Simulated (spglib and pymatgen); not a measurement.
Total pair distribution g(r) of the ideal crystal, all pairs weighted alike, broadened by a Gaussian of σ = 0.08 Å:

```
r (Å) | g(r)
      2.4 |  0.00
      2.5 |  0.05
      2.6 | ##### 0.91
      2.7 | ################## 3.65
      2.8 | ############### 3.08
      2.9 | ### 0.55
      3.0 | # 0.19
      3.1 | ########### 2.20
      3.2 | ############################## 6.03
      3.3 | #################### 4.04
      3.4 | ###### 1.18
      3.5 | # 0.19
      3.6 |  0.01
      3.7 |  0.00
      3.8 |  0.00
      3.9 |  0.00
      4.0 |  0.00
      4.1 |  0.00
      4.2 |  0.00
      4.3 |  0.00
      4.4 |  0.00
      4.5 |  0.02
      4.6 | ## 0.48
      4.7 | ########### 2.26
      4.8 | ########### 2.29
      4.9 | ###### 1.20
      5.0 | ############### 2.92
      5.1 | ############ 2.41
      5.2 | ## 0.43
      5.3 | # 0.23
      5.4 | ######### 1.75
      5.5 | ############### 3.03
      5.6 | ##### 1.10
      5.7 |  0.08
      5.8 |  0.00
      5.9 |  0.02
      6.0 | ## 0.41
```

Q: Pick the candidate that matches the pair distribution.
(A) Nd3Pt4, R-3, hexagonal axes (No. 148), a = b = 13.6646 Å, c = 5.8017 Å, α = β = 90.00°, γ = 120.00°
(B) NdPt2, Fd-3m, origin choice 1 (No. 227), a = b = c = 7.7606 Å, α = β = γ = 90.00°
(C) NdPt5, P6/mmm (No. 191), a = b = 5.3873 Å, c = 4.4050 Å, α = β = 90.00°, γ = 120.00°
(D) NdPt3, Pm-3m (No. 221), a = b = c = 4.1786 Å, α = β = γ = 90.00°

A: B, NdPt2, Fd-3m, origin choice 1 (No. 227), a = b = c = 7.7606 Å, α = β = γ = 90.00°

Other candidates: NdPt5, DFT-relaxed, Materials Project mp-2359; NdPt3, DFT-relaxed, Materials Project mp-569120; Nd3Pt4, DFT-relaxed, Materials Project mp-1103688.

Coordinates from mp-2720 of the Materials Project (computed, not measured). Worked out with spglib and pymatgen to 0.01 Å.
